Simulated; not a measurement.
PBE against B3LYP (VWN5) for [Al(Me)2(NH3)]+, multiplicity 1. Each level is taken at its own relaxed geometries (where no basis is named, def2-TZVP; DFT functionals carry a dispersion term only where D3 is named).

The structure compared is the lowest at B3LYP (VWN5) among those that both levels reach and that pass the checks made (modes over 15 cm⁻¹, clear bonding, no singlet with degenerate open orbitals and, where defined, T1 under 0.022 for singlets or 0.03 for open shells and <S²> within 0.1 of the pure value). Its geometry at B3LYP (VWN5):

```xyz
13

Al    -0.2735    -0.0005     0.0148
C     -0.8931    -1.8236    -0.0022
H     -0.5595    -2.3703     0.8858
H     -0.5229    -2.3727    -0.8735
H     -1.9839    -1.8680    -0.0227
C     -0.8932     1.8215     0.0815
H     -1.9840     1.8666     0.0584
H     -0.5193     2.4117    -0.7608
H     -0.5639     2.3250     0.9962
N      1.7545     0.0018    -0.0739
H      2.0951     0.0370    -1.0377
H      2.1717    -0.8351     0.3373
H      2.1720     0.8066     0.3967
```
Charge +1, spin multiplicity 1.

| quantity | PBE | B3LYP (VWN5) | PBE − B3LYP (VWN5) |
|---|---|---|---|
| mean C–Al bond (Å) | 1.931 | 1.926 | +0.005 |
| mean C–H bond (Å) | 1.101 | 1.094 | +0.007 |
| mean N–Al bond (Å) | 2.040 | 2.030 | +0.010 |
| mean N–H bond (Å) | 1.029 | 1.022 | +0.007 |
| highest mode (cm⁻¹) | 3431 | 3493 | -62 |
| harmonic zero-point energy (kcal/mol) | 67.29 | 68.92 | -1.63 |

The ab initio and DFT runs are restricted. Only some starts were tried; other isomers or loose complexes may lie lower. Modes are matched by rank, not by symmetry. 

B3LYP (VWN5) is itself an approximate functional, so these are differences between two approximations. Differences are taken before rounding.
Bonds are judged by distance (1.2 times the sum of covalent radii, 1.32 for bridging hydrogen, 1.5 where pieces are held stiffly; atoms across a flat four-ring of two O, N, S or halogen bridges, and doubly bridged s-block atoms, are not joined).
